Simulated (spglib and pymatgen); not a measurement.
Simulated powder pattern, Cu Kα, λ = 1.54184 Å (kinematic, ideal powder, no thermal factors, no anomalous dispersion; the 14 strongest lines at most, above 1 %, up to 2θ = 90°):

```tsv
2θ (°)	I/Imax (%)
18.35	15
20.17	21
28.11	24
29.13	20
29.49	100
29.75	70
30.44	17
31.30	21
32.79	17
32.83	16
33.78	16
34.98	19
56.83	13
57.59	16
```

Q: To which candidate does the pattern belong?
(A) NaSn2(PO4)3, R-3c, hexagonal axes (No. 167), a = b = 8.7552 Å, c = 22.5506 Å, α = β = 90.00°, γ = 120.00°
(B) NaFe7(PO4)6, P-1 (No. 2), a = 6.4825 Å, b = 8.0961 Å, c = 9.4884 Å, α = 105.39°, β = 108.24°, γ = 101.44°
(C) NaVPO5, P2₁/c (No. 14), a = 6.4973 Å, b = 8.4273 Å, c = 6.9857 Å, α = γ = 90.00°, β = 114.76°
(D) NaTiPO5, P2₁/c (No. 14), a = 6.7261 Å, b = 8.5828 Å, c = 7.2103 Å, α = γ = 90.00°, β = 115.39°

A: B, NaFe7(PO4)6, P-1 (No. 2), a = 6.4825 Å, b = 8.0961 Å, c = 9.4884 Å, α = 105.39°, β = 108.24°, γ = 101.44°

Other candidates: NaTiPO5, DFT-relaxed, Materials Project mp-6358; NaVPO5, DFT-relaxed, Materials Project mp-19291; NaSn2(PO4)3, DFT-relaxed, Materials Project mp-22163.

The structure is the DFT-relaxed one (GGA, GGA+U or r2SCAN) of Materials Project entry mp-1205097. (spglib and pymatgen; tolerance 0.01 Å.)
